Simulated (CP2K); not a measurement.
Worked example: self-consistent single point of KMgH₃ (Pm-3m, 5 atoms in the cell) in CP2K.

Method: LDA (Pade form), GPW, DZVP-MOLOPT-SR-GTH basis, GTH-PADE potentials (GTH_POTENTIALS) (CP2K).

```xyz
5
Lattice="3.9881 0.0000 0.0000 0.0000 3.9881 0.0000 0.0000 0.0000 3.9881" Properties=species:S:1:pos:R:3 pbc="T T T"
K      0.0000     0.0000     0.0000
Mg     1.9941     1.9941     1.9941
H      1.9941     0.0000     1.9941
H      0.0000     1.9941     1.9941
H      1.9941     1.9941     0.0000
```

Reference input (self-consistent single point, DFT LDA (Pade form), GPW, DZVP-MOLOPT-SR-GTH basis, GTH-PADE potentials (GTH_POTENTIALS)): CUTOFF = 1000 Ry; REL_CUTOFF = 40 Ry; KPOINTS/SCHEME = MONKHORST-PACK 4 4 4; GAMMA_CENTERED = T; XC_FUNCTIONAL = PADE; K/BASIS_SET = DZVP-MOLOPT-SR-GTH; K/POTENTIAL = GTH-PADE-q9; Mg/BASIS_SET = DZVP-MOLOPT-SR-GTH; Mg/POTENTIAL = GTH-PADE-q10; H/BASIS_SET = DZVP-MOLOPT-SR-GTH; H/POTENTIAL = GTH-PADE-q1; METHOD = GPW. This run's input differs from it in these lines:

```diff
@@ -36,3 +36,3 @@
     &KPOINTS
-      SCHEME MONKHORST-PACK 4 4 4
+      SCHEME MONKHORST-PACK 2 2 2
       GAMMA_CENTERED T
```

Output (repeated stretches shortened):

```
 SCF WAVEFUNCTION OPTIMIZATION

  Step     Update method      Time    Convergence         Total energy    Change
     1 NoMix/Diag. 0.20E+00      -     2.08008181       -93.0477127886 -9.30E+01
     2 Broy./Diag. 0.20E+00      -     0.00430521       -93.3571353662 -3.09E-01
     3 Broy./Diag. 0.20E+00      -     0.57528463       -93.1426018861  2.15E-01
     4 Broy./Diag. 0.20E+00      -     0.27270386       -93.0405768338  1.02E-01
     5 Broy./Diag. 0.20E+00      -     0.27258634       -93.0508260510 -1.02E-02
     6 Broy./Diag. 0.20E+00      -     0.00069028       -93.0568926616 -6.07E-03
   [... 90 lines left out ...]
    97 Broy./Diag. 0.20E+00      -     0.27100536       -93.0766812675  1.52E-02
    98 Broy./Diag. 0.20E+00      -     0.57351079       -93.0837793378 -7.10E-03
    99 Broy./Diag. 0.20E+00      -     0.01085722       -93.0925915002 -8.81E-03
   100 Broy./Diag. 0.20E+00      -     0.00295245       -93.0881440952  4.45E-03
  Leaving inner SCF loop after reaching   100 steps.

  Overlap energy of the core charge distribution:               0.00000000000000
  Self energy of the core charge distribution:               -195.08181152907972
  Core Hamiltonian energy:                                     55.66593185338503
  Hartree energy:                                              60.03158191969619
   [... lines left out ...]
  Total energy:                                               -93.08814409519655
   [... lines left out ...]
 *  /   \                                                                      *
 * [ABORT]                                                                     *
 *  \___/     SCF run NOT converged. To continue the calculation regardless,   *
 *    |             please set the keyword IGNORE_CONVERGENCE_FAILURE.         *
 *  O/|                                                                        *
 * /| |                                                                        *
 * / \                                                            qs_scf.F:702 *
 *******************************************************************************

 ===== Routine Calling Stack =====

            4 scf_env_do_scf
            3 qs_energies
            2 qs_forces
            1 CP2K
Abort(1) on node 0 (rank 0 in comm 0): application called MPI_Abort(MPI_COMM_WORLD, 1) - process 0
```

The run ended unconverged after 100 iterations. 

The starting cell comes from a database of computed structures (which also holds hypothetical and non-ambient phases and stackings), without a prior relaxation at this level. Values carry the incompleteness of an atom-centred basis.

Cost on one core of a shared machine: roughly 30 s.
